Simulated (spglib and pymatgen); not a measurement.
# Cs₁₂Sn₂As₆O in P-3m1

Space group P-3m1 (No. 164); a = b = 12.4148 Å, c = 6.4323 Å, α = β = 90.00°, γ = 120.00°

| atom | site | symmetry | x | y | z |
|---|---|---|---|---|---|
| Cs | 6i | .m. | 0.2343 | 0.1171 | 0.2698 |
| Cs | 6i | .m. | 0.5457 | 0.0915 | 0.2493 |
| Sn | 2d | 3m. | 0.3333 | 0.6667 | 0.2506 |
| As | 6i | .m. | 0.2133 | 0.4265 | 0.2517 |
| O | 1b | -3m. | 0.0000 | 0.0000 | 0.5000 |

The cell is strained by -3 % along [010]; perpendicular directions and fractional coordinates are kept.

Problem. What space group results, and how do the sites split?

Solution. Monoclinic, point group 2/m (order 4, from 12), Pearson symbol mS42. Geometry alone; nothing is said of energy. Sites in one of the equivalent settings:

Space group C2/m (No. 12); a = 21.5031 Å, b = 12.0424 Å, c = 6.4323 Å, α = 90.00°, β = 90.00°, γ = 90.00°

```json
[
 {"atom": "Cs", "site": "4i", "symmetry": "m", "x": "0.1171", "y": "0.0000", "z": "0.2698"},
 {"atom": "Cs", "site": "8j", "symmetry": "1", "x": "0.0586", "y": "0.1757", "z": "0.7302"},
 {"atom": "Cs", "site": "4i", "symmetry": "m", "x": "0.4543", "y": "0.0000", "z": "0.2493"},
 {"atom": "Cs", "site": "8j", "symmetry": "1", "x": "0.2729", "y": "0.1814", "z": "0.2493"},
 {"atom": "Sn", "site": "4i", "symmetry": "m", "x": "0.1667", "y": "0.5000", "z": "0.2506"},
 {"atom": "As", "site": "4i", "symmetry": "m", "x": "0.2133", "y": "0.0000", "z": "0.7483"},
 {"atom": "As", "site": "8j", "symmetry": "1", "x": "0.1066", "y": "0.3199", "z": "0.2517"},
 {"atom": "O", "site": "2c", "symmetry": "2/m", "x": "0.5000", "y": "0.5000", "z": "0.5000"}
]
```

The structure is the DFT-relaxed one (GGA, GGA+U or r2SCAN) of Materials Project entry mp-1226383. By spglib and pymatgen, symprec 0.01 Å.
